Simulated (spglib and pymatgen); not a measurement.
# Er₂(Ni₇B₂)₃ structure problem

An unreduced description of a crystal follows.

```
CELL_PARAMETERS angstrom
     -6.20190    -3.62925     2.22541
     -9.36989     2.93194     4.09680
     -0.49398     5.52349    -5.08277
ATOMIC_POSITIONS crystal
  B  0.36174 0.14458 0.52728
  B  0.90212 0.14458 0.52728
  B  0.82136 0.68496 0.98690
  B  0.36174 0.68496 0.52728
  B  0.82136 0.68496 0.52728
  B  0.90212 0.14458 0.06766
  Er 0.36174 0.16477 0.02728
  Er 0.36174 0.66477 0.02728
  Ni 0.69848 0.07803 0.52728
  Ni 0.81130 0.80238 0.75206
  Ni 0.36174 0.41477 0.52728
  Ni 0.91218 0.02716 0.30250
  Ni 0.69848 0.41477 0.86402
  Ni 0.36174 0.41477 0.19054
  Ni 0.02500 0.75151 0.52728
  Ni 0.69848 0.07803 0.86402
  Ni 0.69848 0.41477 0.52728
  Ni 0.36174 0.02716 0.75206
  Ni 0.02500 0.41477 0.19054
  Ni 0.36174 0.02716 0.30250
  Ni 0.81130 0.57760 0.75206
  Ni 0.91218 0.25194 0.30250
  Ni 0.68826 0.75151 0.19054
  Ni 0.36174 0.41477 0.86402
  Ni 0.36174 0.80238 0.30250
  Ni 0.36174 0.80238 0.75206
  Ni 0.03522 0.07803 0.86402
  Ni 0.02500 0.75151 0.19054
  Ni 0.02500 0.41477 0.52728
```

### Question
Determine the space group and list the independent atoms.

### Answer
Cubic, point group m-3m, Pearson symbol cF116; the primitive cell holds 29 atoms. Sites, in one of the equivalent choices of origin:

Space group Fm-3m (No. 225); a = 10.6384 Å, b = 10.6384 Å, c = 10.6384 Å, α = 90.00°, β = 90.00°, γ = 90.00°

```tsv
atom	site	symmetry	x	y	z
Er	8c	-43m	0.2500	0.2500	0.2500
Ni	4a	m-3m	0.0000	0.0000	0.0000
Ni	32f	.3m	0.3876	0.3876	0.3876
Ni	48h	m.m2	0.0000	0.1684	0.1684
B	24e	4m.m	0.0000	0.0000	0.2702
```

The structure is the DFT-relaxed one (GGA, GGA+U or r2SCAN) of Materials Project entry mp-1193830. Analysis: spglib and pymatgen, 0.01 Å.
